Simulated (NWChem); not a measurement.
System meant: CH₅FOSi₂; SMILES [SiH2]1C[Si@@H](O1)F

Input file for NWChem:

```
start job
memory heap 200 mb stack 900 mb global 1100 mb
geometry units angstroms noautoz
  F     -0.091473    -2.081010    -0.625678
  Si     0.020573    -0.877389     0.438509
  C      1.350986     0.399189     0.017199
  Si    -0.158156     1.537455    -0.227810
  O     -1.194300     0.257014     0.210462
  H     -0.015334    -1.499002     1.781802
  H      2.022865     0.673523     0.836453
  H      1.942162     0.180205    -0.876974
  H     -0.406550     2.012510    -1.612955
  H     -0.265829     2.678374     0.717292
end
basis spherical
  F library def2-svp
  Si library def2-svp
  C library def2-svp
  O library def2-svp
  H library def2-svp
end
dft
  odft
  mult 2
  xc xpbe96 cpbe96
  iterations 150
  mulliken
end
task dft energy
```

End of the output:

```
 Summary of "ao basis" -> "" (spherical)
 ------------------------------------------------------------------------------
       Tag                 Description            Shells   Functions and Types
 ---------------- ------------------------------  ------  ---------------------
 F                          def2-svp                 6       14   3s2p1d
 Si                         def2-svp                 8       18   4s3p1d
 C                          def2-svp                 6       14   3s2p1d
 O                          def2-svp                 6       14   3s2p1d
 H                          def2-svp                 3        5   2s1p

  pbe96 is a nonlocal functional; adding pw91lda local functional.

                                 NWChem DFT Module
                                 -----------------

 Summary of "ao basis" -> "ao basis" (spherical)
 ------------------------------------------------------------------------------
       Tag                 Description            Shells   Functions and Types
 ---------------- ------------------------------  ------  ---------------------
 F                          def2-svp                 6       14   3s2p1d
 Si                         def2-svp                 8       18   4s3p1d
 C                          def2-svp                 6       14   3s2p1d
 O                          def2-svp                 6       14   3s2p1d
 H                          def2-svp                 3        5   2s1p

  number of electrons :                   56
  multiplicity        :                    2
 ------------------------------------------------------------------------
  no. of electrons and multiplicity not compatible                  56
 ------------------------------------------------------------------------
 ------------------------------------------------------------------------
  current input line :
    29: task dft energy
 ------------------------------------------------------------------------
 ------------------------------------------------------------------------
 There is an error in the input file
 ------------------------------------------------------------------------
 For more information see the NWChem manual at https://nwchemgit.github.io

0: no. of electrons and multiplicity not compatible:Received an Error in Communication
```

Task: Find the fault in this run and fix the input.

Result: The program refused the input. Cause: the multiplicity doesn't fit the number of electrons (an even count wants an odd multiplicity, and the reverse). This input runs:
```
start job
memory heap 200 mb stack 900 mb global 1100 mb
geometry units angstroms noautoz
  F     -0.091473    -2.081010    -0.625678
  Si     0.020573    -0.877389     0.438509
  C      1.350986     0.399189     0.017199
  Si    -0.158156     1.537455    -0.227810
  O     -1.194300     0.257014     0.210462
  H     -0.015334    -1.499002     1.781802
  H      2.022865     0.673523     0.836453
  H      1.942162     0.180205    -0.876974
  H     -0.406550     2.012510    -1.612955
  H     -0.265829     2.678374     0.717292
end
basis spherical
  * library def2-svp
end
dft
  xc xpbe96 cpbe96
  iterations 150
  mulliken
end
task dft energy
```
It converges to -794.41407 Ha (PBE/def2-SVP).
